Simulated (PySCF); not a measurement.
CH4O2Si, SMILES O=C(O)[SiH3].

Geometry optimised at ωB97X-D3(BJ)/def2-SVP. One conformer was computed; it need not be the lowest.

Computed with PySCF 2.14.0 with ωB97X-D3(BJ)/def2-SVP.

Frequencies are harmonic and unscaled.

A small imaginary wavenumber (i) marks a very flat motion, where grid noise or a shallow saddle decides the sign.

Computed normal modes with their intensities:
```json
[
 {"mode": "1", "ν (cm⁻¹)": "13i", "IR (km/mol)": "0.1", "moving atoms (share of kinetic energy)": "H 87 %, O 13 %"},
 {"mode": "2", "ν (cm⁻¹)": "233", "IR (km/mol)": "1.1", "moving atoms (share of kinetic energy)": "O 60 %, H 18 %, C 13 %, Si 9 %"},
 {"mode": "3", "ν (cm⁻¹)": "395", "IR (km/mol)": "0.0", "moving atoms (share of kinetic energy)": "H 59 %, C 34 %"},
 {"mode": "4", "ν (cm⁻¹)": "443", "IR (km/mol)": "33.6", "moving atoms (share of kinetic energy)": "O 45 %, Si 45 %, H 8 %"},
 {"mode": "5", "ν (cm⁻¹)": "642", "IR (km/mol)": "159.3", "moving atoms (share of kinetic energy)": "H 88 %"},
 {"mode": "6", "ν (cm⁻¹)": "645", "IR (km/mol)": "67.1", "moving atoms (share of kinetic energy)": "H 79 %, Si 12 %"},
 {"mode": "7", "ν (cm⁻¹)": "717", "IR (km/mol)": "31.7", "moving atoms (share of kinetic energy)": "O 48 %, H 27 %, C 19 %"},
 {"mode": "8", "ν (cm⁻¹)": "761", "IR (km/mol)": "4.5", "moving atoms (share of kinetic energy)": "C 45 %, H 39 %, O 12 %"},
 {"mode": "9", "ν (cm⁻¹)": "923", "IR (km/mol)": "233.8", "moving atoms (share of kinetic energy)": "H 88 %, Si 10 %"},
 {"mode": "10", "ν (cm⁻¹)": "955", "IR (km/mol)": "44.7", "moving atoms (share of kinetic energy)": "H 97 %"},
 {"mode": "11", "ν (cm⁻¹)": "957", "IR (km/mol)": "54.5", "moving atoms (share of kinetic energy)": "H 97 %"},
 {"mode": "12", "ν (cm⁻¹)": "1191", "IR (km/mol)": "216.7", "moving atoms (share of kinetic energy)": "O 46 %, H 35 %, C 18 %"},
 {"mode": "13", "ν (cm⁻¹)": "1335", "IR (km/mol)": "36.5", "moving atoms (share of kinetic energy)": "C 50 %, H 35 %, O 14 %"},
 {"mode": "14", "ν (cm⁻¹)": "1867", "IR (km/mol)": "254.1", "moving atoms (share of kinetic energy)": "C 61 %, O 38 %"},
 {"mode": "15", "ν (cm⁻¹)": "2276", "IR (km/mol)": "48.8", "moving atoms (share of kinetic energy)": "H 98 %"},
 {"mode": "16", "ν (cm⁻¹)": "2282", "IR (km/mol)": "102.0", "moving atoms (share of kinetic energy)": "H 96 %"},
 {"mode": "17", "ν (cm⁻¹)": "2301", "IR (km/mol)": "89.9", "moving atoms (share of kinetic energy)": "H 96 %"},
 {"mode": "18", "ν (cm⁻¹)": "3761", "IR (km/mol)": "65.4", "moving atoms (share of kinetic energy)": "H 94 %"}
]
```
